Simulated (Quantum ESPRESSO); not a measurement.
Worked example: self-consistent single point of Cl (P1, 4 atoms in the cell) in Quantum ESPRESSO

Level of theory: PBE, PseudoDojo stringent norm-conserving (PBE) pseudopotentials (plane waves; Quantum ESPRESSO).

Input as run:

```fortran
&control
  calculation = 'scf'
  outdir = './out'
  pseudo_dir = './'
  tprnfor = .true.
  tstress = .true.
/
&system
  ibrav = 0
  nat = 4
  ntyp = 1
  ecutwfc = 60
  occupations = 'smearing'
  smearing = 'gaussian'
  degauss = 0.00147
/
&electrons
  conv_thr = 1.0d-9
  mixing_beta = 0.7
/
ATOMIC_SPECIES
Cl    35.4500  Cl.upf
ATOMIC_POSITIONS crystal
Cl    0.89609700    0.89090100    0.89845400
Cl    0.61708600    0.60759300    0.39534000
Cl    0.36873300    0.37397900    0.60884200
Cl    0.11808300    0.12752700    0.09736400
K_POINTS automatic
6 6 3  0 0 0
CELL_PARAMETERS angstrom
   2.24000000    -3.12000000     0.00000000
   2.24000000     3.12000000     0.00000000
   0.00000000     0.00000000     8.26000000
```

Log, with long lists cut:

```
     G-vector sticks info
     --------------------
     sticks:   dense  smooth     PW     G-vecs:    dense   smooth      PW
     Sum         945     945    281                48845    48845    8055

     bravais-lattice index     =            0
     lattice parameter (alat)  =       7.2581  a.u.
     unit-cell volume          =     779.1288 (a.u.)^3
     number of atoms/cell      =            4
     number of atomic types    =            1
     number of electrons       =        28.00
     number of Kohn-Sham states=           18
     kinetic-energy cutoff     =      60.0000  Ry
     charge density cutoff     =     240.0000  Ry
     scf convergence threshold =      1.0E-09
     mixing beta               =       0.7000
     number of iterations used =            8  plain     mixing
     Exchange-correlation= PBE
                           (   1   4   3   4   0   0   0)

     crystal axes: (cart. coord. in units of alat)
               a(1) = (   0.583207  -0.812324   0.000000 )
               a(2) = (   0.583207   0.812324   0.000000 )
               a(3) = (   0.000000   0.000000   2.150575 )

     reciprocal axes: (cart. coord. in units 2 pi/alat)
               b(1) = (  0.857329 -0.615518  0.000000 )
               b(2) = (  0.857329  0.615518 -0.000000 )
               b(3) = ( -0.000000  0.000000  0.464992 )

     ./Cl.upf
     Pseudo is Norm-conserving + core correction, Zval =  7.0
     Using radial grid of 1028 points,  6 beta functions with:

     atomic species   valence    mass     pseudopotential
     Cl                7.00    35.45000     Cl( 1.00)

     No symmetry found

   Cartesian axes

     site n.     atom                  positions (alat units)
         1        Cl     tau(   1) = (   1.0421894  -0.0042208   1.9321927  )
         2        Cl     tau(   2) = (   0.7142411  -0.0077114   0.8502083  )
         3        Cl     tau(   3) = (   0.4331547   0.0042615   1.3093604  )
         4        Cl     tau(   4) = (   0.1432414   0.0076716   0.2093886  )

     number of k points=    56  Gaussian smearing, width (Ry)=  0.0015
                       cart. coord. in units 2pi/alat
        k(    1) = (   0.0000000   0.0000000   0.0000000), wk =   0.0185185
        k(    2) = (   0.0000000   0.0000000   0.1549973), wk =   0.0370370
        k(    3) = (   0.1428881   0.1025864   0.0000000), wk =   0.0370370
   [... 53 lines left out ...]

     Dense  grid:    48845 G-vectors     FFT dimensions: (  36,  36,  80)

     Initial potential from superposition of free atoms

     starting charge      28.0000, renormalised to      28.0000

     Self-consistent Calculation

     iteration #  1     ecut=    60.00 Ry     beta= 0.70
     Davidson diagonalization with overlap
     ethr =  1.00E-02,  avg # of iterations =  6.8

     Threshold (ethr) on eigenvalues was too large:
     Diagonalizing with lowered threshold

     Davidson diagonalization with overlap
     ethr =  4.08E-04,  avg # of iterations =  3.5

     total energy              =    -131.16384946 Ry
     estimated scf accuracy    <       0.10623816 Ry

     iteration #  2     ecut=    60.00 Ry     beta= 0.70
     Davidson diagonalization with overlap
     ethr =  3.79E-04,  avg # of iterations =  2.0

     total energy              =    -131.17340723 Ry
     estimated scf accuracy    <       0.00504471 Ry

     iteration #  3     ecut=    60.00 Ry     beta= 0.70
     Davidson diagonalization with overlap
     ethr =  1.80E-05,  avg # of iterations =  7.8

     total energy              =    -131.17450844 Ry
     estimated scf accuracy    <       0.00095679 Ry

   [... 4 blocks of this kind left out ...]

     iteration #  8     ecut=    60.00 Ry     beta= 0.70
     Davidson diagonalization with overlap
     ethr =  8.19E-10,  avg # of iterations =  2.1

     total energy              =    -131.17479843 Ry
     estimated scf accuracy    <       0.00000002 Ry

     iteration #  9     ecut=    60.00 Ry     beta= 0.70
     Davidson diagonalization with overlap
     ethr =  8.24E-11,  avg # of iterations =  2.6

     End of self-consistent calculation

          k = 0.0000 0.0000 0.0000 (  6079 PWs)   bands (ev):

   -16.6929 -15.5851 -12.1565 -11.5430  -5.0133  -3.9316  -2.4594  -2.0649
    -1.7806  -1.3923  -0.1600   0.2580   0.4372   0.5229   2.8147   3.9088
     7.3366   7.7776

          k = 0.0000 0.0000 0.1550 (  6102 PWs)   bands (ev):

   -16.6885 -15.5971 -12.0166 -11.6894  -4.8444  -4.1712  -2.3528  -2.0645
    -1.7110  -1.3925  -0.1300   0.0961   0.4551   0.5003   2.8650   3.7406
     7.6001   7.9672

   [... 54 blocks of this kind left out ...]

     the Fermi energy is     1.6606 ev

!    total energy              =    -131.17479844 Ry
     estimated scf accuracy    <          8.0E-10 Ry
     smearing contrib. (-TS)   =      -0.00000000 Ry
     internal energy E=F+TS    =    -131.17479844 Ry

     The total energy is F=E-TS. E is the sum of the following terms:
     one-electron contribution =     -30.30415097 Ry
     hartree contribution      =      25.29599654 Ry
     xc contribution           =     -35.60478206 Ry
     ewald contribution        =     -90.56186196 Ry

     convergence has been achieved in   9 iterations

     Forces acting on atoms (cartesian axes, Ry/au):

     atom    1 type  1   force =    -0.03024662   -0.00035357   -0.05341720
     atom    2 type  1   force =    -0.01413806    0.00166106    0.02300062
     atom    3 type  1   force =     0.01366766   -0.00160299   -0.02348967
     atom    4 type  1   force =     0.03071702    0.00029550    0.05390625

     Total force =     0.095345     Total SCF correction =     0.000041

          total   stress  (Ry/bohr**3)                   (kbar)     P=       13.81
   0.00007090   0.00000486   0.00020104           10.43        0.71       29.57
   0.00000486   0.00008590  -0.00000003            0.71       12.64       -0.00
   0.00020104  -0.00000003   0.00012481           29.57       -0.00       18.36

   JOB DONE.
```

The run converged in 9 iterations.

The starting cell has typed, rounded lattice constants, without a prior relaxation at this level. Its atoms were displaced at random from the sites of space group no. 64. Forces in this geometry exceed 1 eV/Å.

Cost on one core of a shared machine: roughly 2 min.
